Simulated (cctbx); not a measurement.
# What is wrong with this refinement?

Cell a = 6.0200 Å, b = 6.0200 Å, c = 8.4000 Å, α = 90.00°, β = 90.00°, γ = 90.00°; space group I4/mmm (no. 139). The compound is K2WF6.

The data are simulated with cctbx, not measured: Cu Kα, λ = 1.54184 Å, to d = 0.8 Å, 80 % of the full sphere, strongest reflection 70000 counts, noise from counting, a 2 % proportional error and a noise floor of 15 counts (s.d.); no absorption.

An anisotropic refinement with weights 1/σ² prints:

```text
Rint 0.017, 113 unique reflections to 0.81 A
cycle     R1     wR2    GooF  max shift (A)
   1  0.0956  0.2036  22.377   0.00370
   2  0.0933  0.1984  21.810   0.00000
final R1 0.0933 wR2 0.1984 GooF 21.810  parameters 8  data/parameter 14.1
atom        x        y        z      Ueq    occ   su(xyz)  su(Uiso or U11)
W1     0.00000  0.00000  0.00000   0.0197  1.000  0.00000  0.0013
K1     0.00000  0.50000  0.25000   0.0197  1.000  0.00000  0.0026
F1     0.74751  0.25249  0.50000   0.0284  1.000  0.00242  0.0058
difference map: max 14.97 min -1.27 rms 0.81
Q1    0.0000  0.0000  0.2556    4   15.12  2.15 A from W1
Q2    0.0000  0.0000  0.0000    2    4.71  0.00 A from W1
Q3    0.0000  0.5000  0.0000    4    1.14  2.10 A from K1
Q4    0.0000  0.0000  0.5000    2    0.85  2.15 A from F1
Q5    0.2500  0.2500  0.2500    8    0.83  2.10 A from F1
Q6    0.0000  0.0000  0.4044    4    0.68  2.29 A from F1
```

Q: Accept it or mend it, and why?

Mend it. The fault: an atom left out, F at (0, 0, 0.7445). Against the right model at the same level, R1 goes from 0.0032 to 0.0933 and GooF from 0.78 to 21.81 and the top difference peak, 15.1 e/Å³, lies 2.15 Å from W1. Q1 is the missing atom. With scattering power missing, scale and phases suffer, so peaks may also grow on the heavy atoms.

The compound is K2WF6. The right model at the same level gives:

```text
Rint 0.017, 113 unique reflections to 0.81 A
cycle     R1     wR2    GooF  max shift (A)
   1  0.0162  0.0455   5.074   0.00304
   2  0.0032  0.0069   0.775   0.00000
final R1 0.0032 wR2 0.0069 GooF 0.775  parameters 11  data/parameter 10.3
atom        x        y        z      Ueq    occ   su(xyz)  su(Uiso or U11)
W1     0.00000  0.00000  0.00000   0.0205  1.000  0.00000  0.0000
K1     0.00000  0.50000  0.25000   0.0218  1.000  0.00000  0.0001
F1     0.74736  0.25264  0.50000   0.0297  1.000  0.00009  0.0002
F2     0.00000  0.00000  0.74443   0.0388  1.000  0.00014  0.0004
difference map: max 0.08 min -0.10 rms 0.03
Q1    0.0000  0.2648  0.0864   16    0.08  1.66 A from F1
Q2    0.0000  0.2622  0.3341   16    0.08  1.60 A from K1
Q3    0.0000  0.0000  0.3841    4    0.07  1.08 A from F2
Q4    0.0702  0.4091  0.0000   16    0.06  1.44 A from F1
Q5    0.0825  0.0825  0.1512   16    0.05  1.12 A from F2
Q6    0.0000  0.5000  0.1086    8    0.05  1.19 A from K1
```

The model is made up (kin elements in a known structure type, no relaxation), so it says nothing on whether the phase exists.

Run times and hardware (cctbx, K2WF6), all on 1 thread of Arm Neoverse V2, shared host:

| run | wall time |
| --- | --- |
| refinement | 0.39 s |
| refinement (altered settings) | 0.42 s |

[Middle refinement cycles are left out of these outputs.]

[Logs are printed without paths, hosts, clocks, repeated set-up lines and the standing remarks that a program may print on its own settings, such as how far it seeks lower states.]
